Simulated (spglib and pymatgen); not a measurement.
An unreduced description of a crystal follows.

```xyz
10
Lattice="0.0000 -5.6081 8.0307 2.8040 -2.8040 4.0153 2.8040 2.8040 4.0153" Properties=species:S:1:pos:R:3 pbc="T T T"
Ir     3.9246    -3.9988    10.0303
Ni     1.1206    -1.1948     1.9996
O      2.7447    -5.5535    10.0303
O      1.1206    -1.1948     4.0592
O      2.3699    -2.8189    10.0303
O      2.3005     0.3599     6.0150
O      3.9246    -3.9988    11.9860
O      2.6753    -2.3747     6.0150
Sr     1.1206    -3.9988     8.0226
Sr     3.9246    -1.1948     8.0226
```

Reduce this cell to its standard setting and name the space group.

Tetragonal, point group 4/m, Pearson symbol tI20; the primitive cell holds 10 atoms. Sites, in one of the equivalent choices of origin:

Space group I4/m (No. 87); a = 5.6081 Å, b = 5.6081 Å, c = 8.0307 Å, α = 90.00°, β = 90.00°, γ = 90.00°

| atom | site | symmetry | x | y | z |
|---|---|---|---|---|---|
| Sr | 4d | -4.. | 0.0000 | 0.5000 | 0.2500 |
| Ni | 2a | 4/m.. | 0.0000 | 0.0000 | 0.0000 |
| Ir | 2b | 4/m.. | 0.0000 | 0.0000 | 0.5000 |
| O | 4e | 4.. | 0.0000 | 0.0000 | 0.2565 |
| O | 8h | m.. | 0.2896 | 0.2228 | 0.0000 |

The structure is the DFT-relaxed one (GGA, GGA+U or r2SCAN) of Materials Project entry mp-1078518. Analysis: spglib and pymatgen, 0.01 Å.
